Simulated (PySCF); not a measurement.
Gas-phase reaction: 3 SiH2ClNH2 + H2SiNH + 2 NH2 ⇌ SiHCl3 + 3 SiH2(NH2)2

Energies from PySCF (xtb for GFN2), thermal terms from the rigid-rotor harmonic-oscillator model, ideal gas at 1 bar. † marks an energy on the PBE0/def2-TZVP geometry and frequencies; other levels use their own. CCSD(T) freezes the core. Open shells (unrestricted): NH2 (multiplicity 2); the rest are closed-shell singlets. GFN2 has no spin-polarisation term. No R ln 2 is added for the mirror-image form of SiH2(NH2)2. SiH2ClNH2, H2SiNH, SiH2(NH2)2: computed as isolated molecules; such fragments, hydroxides, amides, oligomers or adducts are transient or little studied in the gas. CCSD(T) isn't extrapolated to the basis-set limit; its ΔH°(298 K) is -690.4 kJ in def2-SVP and -733.9 kJ in def2-TZVPP. The harmonic model lacks anharmonicity and excited electronic states, which grow with temperature; levels with a mode under 35 cm⁻¹ are left out. Internal rotation in SiH2ClNH2, SiH2(NH2)2 is treated as a harmonic vibration of one conformer, which makes the entropy rough.

ΔH° and ΔS° at 298 K: CCSD(T)/def2-TZVPP† -734 kJ, -334 J/K; GFN2-xTB -757 kJ, -349 J/K; M06-2X/def2-TZVP† -781 kJ, -334 J/K.

### Question
With the heat capacities included, give log10 K (1 bar) at 800, 1000, 1200, 1400, 1800 K from CCSD(T)/def2-TZVPP†, GFN2-xTB, M06-2X/def2-TZVP†.

### Answer
```json
[
 {"T (K)": "800", "CCSD(T)/def2-TZVPP†": "30.6", "GFN2-xTB": "31.2", "M06-2X/def2-TZVP†": "33.7"},
 {"T (K)": "1000", "CCSD(T)/def2-TZVPP†": "21.2", "GFN2-xTB": "21.4", "M06-2X/def2-TZVP†": "23.6"},
 {"T (K)": "1200", "CCSD(T)/def2-TZVPP†": "14.9", "GFN2-xTB": "14.9", "M06-2X/def2-TZVP†": "17.0"},
 {"T (K)": "1400", "CCSD(T)/def2-TZVPP†": "10.5", "GFN2-xTB": "10.3", "M06-2X/def2-TZVP†": "12.2"},
 {"T (K)": "1800", "CCSD(T)/def2-TZVPP†": "4.6", "GFN2-xTB": "4.2", "M06-2X/def2-TZVP†": "6.0"}
]
```
